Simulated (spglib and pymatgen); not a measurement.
```cif
data_H4CdCr4Cs2O16
_chemical_formula_sum 'Cs2 Cr4 Cd1 H4 O16'
_space_group_name_H-M_alt 'P-1'
_space_group_IT_number 2
_space_group_name_Hall '-P 1'
_cell_length_a 7.70984
_cell_length_b 8.13316
_cell_length_c 8.17140
_cell_angle_alpha 91.147
_cell_angle_beta 116.904
_cell_angle_gamma 98.540
loop_
_atom_site_label
_atom_site_type_symbol
_atom_site_symmetry_multiplicity
_atom_site_Wyckoff_symbol
_atom_site_fract_x
_atom_site_fract_y
_atom_site_fract_z
_atom_site_occupancy
Cs1 Cs 2 i 0.26750 0.17240 0.74050 1
Cr1 Cr 2 i 0.26360 0.67490 0.49820 1
Cr2 Cr 2 i 0.28470 0.15480 0.22970 1
Cd1 Cd 1 c 0.00000 0.50000 0.00000 1
H1 H 2 i 0.23800 0.80580 0.00800 1
H2 H 2 i 0.81260 0.28840 0.18250 1
O1 O 2 i 0.10380 0.07570 0.26910 1
O2 O 2 i 0.78020 0.30720 0.05240 1
O3 O 2 i 0.82810 0.22220 0.39370 1
O4 O 2 i 0.49590 0.21560 0.45000 1
O5 O 2 i 0.11870 0.66050 0.27310 1
O6 O 2 i 0.28300 0.49210 0.56990 1
O7 O 2 i 0.23300 0.31820 0.11050 1
O8 O 2 i 0.33200 0.01530 0.11410 1
```

**Question.** How many optical modes are there at Γ, of which symmetry, and which show in IR and Raman spectra?

**Answer.** Point group -1, 27 atoms in the primitive cell, 81 modes. Γ = 39Ag + 42Au. Acoustic: 3Au. IR active: 39Au. Raman active: 39Ag. Silent: none. (Labels as in phonopy's character tables, standard setting.)

Coordinates from mp-572375 of the Materials Project (computed, not measured). Worked out with spglib and pymatgen to 0.01 Å.
